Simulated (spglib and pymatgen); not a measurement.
Space group Cmm2 (No. 35); a = 5.7626 Å, b = 17.9897 Å, c = 6.0321 Å, α = β = γ = 90.00°

| atom | site | symmetry | x | y | z |
|---|---|---|---|---|---|
| Cs | 4e | m.. | 0.0000 | 0.3666 | 0.0556 |
| Mn | 2a | mm2 | 0.0000 | 0.0000 | 0.5442 |
| V | 4e | m.. | 0.0000 | 0.1997 | 0.5484 |
| Br | 2b | mm2 | 0.0000 | 0.5000 | 0.5274 |
| Br | 2a | mm2 | 0.0000 | 0.0000 | 0.9750 |
| O | 4c | ..2 | 0.2500 | 0.2500 | 0.4398 |
| O | 4e | m.. | 0.0000 | 0.1103 | 0.4542 |
| O | 4e | m.. | 0.0000 | 0.2020 | 0.8222 |

### Question
Which reflections appear in the electron diffraction pattern down [010]?

### Answer
one of each Friedel pair, out to 0.75 1/Å (kinematic intensities, thin crystal, no double diffraction; above 0.5 % of the strongest):

```
hkl     g (1/Å)  d (Å)  I (%)
------  -------  -----  -----
002       0.332  3.016     83
200       0.347  2.881    100
201       0.385  2.600    1.3
2 0 -1    0.385  2.600    1.3
202       0.480  2.083     38
2 0 -2    0.480  2.083     38
003       0.497  2.011    2.6
004       0.663  1.508     14
400       0.694  1.441     37
204       0.748  1.336     16
2 0 -4    0.748  1.336     16
```

The structure is the DFT-relaxed one (GGA, GGA+U or r2SCAN) of Materials Project entry mp-572800. Analysis: spglib and pymatgen, 0.01 Å.
